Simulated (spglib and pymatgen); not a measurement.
# Cs2PdBr6: a form to analyse

```
CELL_PARAMETERS angstrom
      0.00000     5.37812     5.37812
      5.37812     0.00000     5.37812
      5.37812     5.37812     0.00000
ATOMIC_POSITIONS crystal
  Cs 0.25000 0.25000 0.25000
  Cs 0.75000 0.75000 0.75000
  Pd 0.00000 0.00000 0.00000
  Br 0.76794 0.23206 0.23206
  Br 0.23206 0.76794 0.76794
  Br 0.23206 0.76794 0.23206
  Br 0.76794 0.23206 0.76794
  Br 0.23206 0.23206 0.76794
  Br 0.76794 0.76794 0.23206
```

Q: Convert this structure to an XYZ file.

A: 
```xyz
9
Lattice="0.0000 5.3781 5.3781 5.3781 0.0000 5.3781 5.3781 5.3781 0.0000" Properties=species:S:1:pos:R:3 pbc="T T T"
Cs     2.6891     2.6891     2.6891
Cs     8.0672     8.0672     8.0672
Pd     0.0000     0.0000     0.0000
Br     2.4961     5.3781     5.3781
Br     8.2602     5.3781     5.3781
Br     5.3781     2.4961     5.3781
Br     5.3781     8.2602     5.3781
Br     5.3781     5.3781     2.4961
Br     5.3781     5.3781     8.2602
```

Coordinates from mp-1205847 of the Materials Project (computed, not measured). Analysis: spglib and pymatgen, 0.01 Å.
